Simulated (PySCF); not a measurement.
Gas-phase reaction: Li2 + Br2 = Li2Br2

Energies from PySCF, thermal terms from the rigid-rotor harmonic-oscillator model, ideal gas at 1 bar. † marks an energy on the PBE0/def2-TZVP geometry and frequencies; other levels use their own. MP2 freezes the core. 6-31G* has spherical d functions here. All species are closed-shell singlets. B3LYP is the form with VWN-RPA correlation. For Li the outer core is correlated in a valence basis, which is rough. Br: all electrons, no relativistic terms. MP2 isn't extrapolated to the basis-set limit.

| level | ΔH°(298 K), kJ |
|---|---|
| B3LYP/6-31G* | -727 |
| HF/def2-TZVP† | … |
| MP2/def2-SVP† | -772 |
| PBE/def2-SVP | … |
| PBE/def2-TZVP† | -692 |
| PBE0/def2-QZVP† | -721 |
| PBE0/def2-SVP† | … |
| PBE0/def2-TZVP | … |

Problem. Fill in the missing entries.

Solution. 
- HF/def2-TZVP†, ΔH°(298 K), kJ: -735
- PBE/def2-SVP, ΔH°(298 K), kJ: -714
- PBE0/def2-SVP†, ΔH°(298 K), kJ: -743
- PBE0/def2-TZVP, ΔH°(298 K), kJ: -716
